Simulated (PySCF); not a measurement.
Gas-phase reaction: GeH2F2 + 2 H2O ⇌ GeO2 + F2 + 6 H

Computed with PySCF (xtb for GFN2) and rigid-rotor harmonic-oscillator thermochemistry at 1 bar. † marks an energy on the PBE0/def2-TZVP geometry and frequencies; other levels use their own. CCSD(T) freezes the core. Open shells (unrestricted): H (multiplicity 2); the rest are closed-shell singlets. GFN2 has no spin-polarisation term. Ge: all electrons, no relativistic terms. GeH2F2, GeO2: computed as isolated molecules; such fragments, hydroxides, amides, oligomers or adducts are transient or little studied in the gas. CCSD(T) isn't extrapolated to the basis-set limit; its ΔH°(298 K) is 2171.1 kJ in def2-SVP and 2252.1 kJ in def2-TZVPP. The harmonic model lacks anharmonicity and excited electronic states, which grow with temperature; levels with a mode under 35 cm⁻¹ are left out. Warning, large T1 diagnostic: GeO2 (CCSD(T)/def2-TZVPP†).

| level | ΔE electronic, kJ | ΔH°(298 K), kJ | ΔS°(298 K), J/K | ΔG°(1600 K), kJ |
|---|---|---|---|---|
| BLYP/def2-TZVP† | 2253 | 2133 | 480 | 1281 |
| CCSD(T)/def2-TZVPP† | 2373 | 2252 | 480 | 1401 |
| GFN2-xTB | 2351 | 2242 | 477 | 1400 |
| M06-2X/def2-TZVP† | 2404 | 2283 | 480 | 1432 |
| PBE0/def2-QZVP† | 2357 | 2236 | 480 | 1385 |
| r2SCAN/def2-TZVP† | 2328 | 2207 | 480 | 1356 |
| ωB97X-V/def2-TZVP† | 2369 | 2248 | 480 | 1397 |
ΔH° is lowest at BLYP/def2-TZVP† and highest at M06-2X/def2-TZVP†. No reference value is set beside these.
